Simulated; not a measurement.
Energy per area of a face: (10-10) film, 5 layers, bare. Against the bulk crystal on the same in-plane k-mesh (and the ending's molecule); atoms relaxed in the symmetry of the start, in-plane lattice held, smallest surface cell. Spin was allowed only where a name says so.

Candidates: ZnS (wurtzite, the less common polytype); AlN (wurtzite); GaN (wurtzite); BN (wurtzite, the less common polytype). Spin-orbit coupling is left out.

Put the candidates in order of energy per area, lowest first, for PBE.

ZnS (wurtzite, the less common polytype) (0.38 J/m²), GaN (wurtzite) (1.6 J/m²), BN (wurtzite, the less common polytype) (1.9 J/m²), AlN (wurtzite) (2.1 J/m²)
